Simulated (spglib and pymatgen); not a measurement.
```cif
data_Cs2Nd2O4
_chemical_formula_sum 'Cs2 Nd2 O4'
_space_group_name_H-M_alt 'P63/mmc'
_space_group_IT_number 194
_space_group_name_Hall '-P 6c 2c'
_cell_length_a 3.68182
_cell_length_b 3.68182
_cell_length_c 13.79337
_cell_angle_alpha 90.000
_cell_angle_beta 90.000
_cell_angle_gamma 120.000
loop_
_atom_site_label
_atom_site_type_symbol
_atom_site_symmetry_multiplicity
_atom_site_Wyckoff_symbol
_atom_site_fract_x
_atom_site_fract_y
_atom_site_fract_z
_atom_site_occupancy
Cs1 Cs 2 d 0.66667 0.33333 0.25000 1
Nd1 Nd 2 a 0.00000 0.00000 0.00000 1
O1 O 4 f 0.33333 0.66667 0.08543 1
```

Task: What layers does a cut along (100) meet, and what is the surface unit cell?

Result: Surface mesh 3.682 Å × 13.793 Å, angle 90.0°, area 50.78 Å². The stacking repeats (up to a lateral shift) every 3.189 Å. Layers (atoms within 0.1 Å grouped), per mesh:

```json
[
 {"layer": "1", "height (Å)": "0.00", "atoms": "Nd2", "formal charge": "+6", "gap to next (Å)": "1.06"},
 {"layer": "2", "height (Å)": "1.06", "atoms": "O2 Cs", "formal charge": "-3", "gap to next (Å)": "1.06"},
 {"layer": "3", "height (Å)": "2.13", "atoms": "Cs O2", "formal charge": "-3", "gap to next (Å)": "1.06"}
]
```

With formal charges Cs +1, Nd +3, O -2: the layers are charged, but a repeat unit that starts at layer 3 has no dipole, Tasker type II (non-polar for that cut).

The structure is the DFT-relaxed one (GGA, GGA+U or r2SCAN) of Materials Project entry mp-553308. By spglib and pymatgen, symprec 0.01 Å.
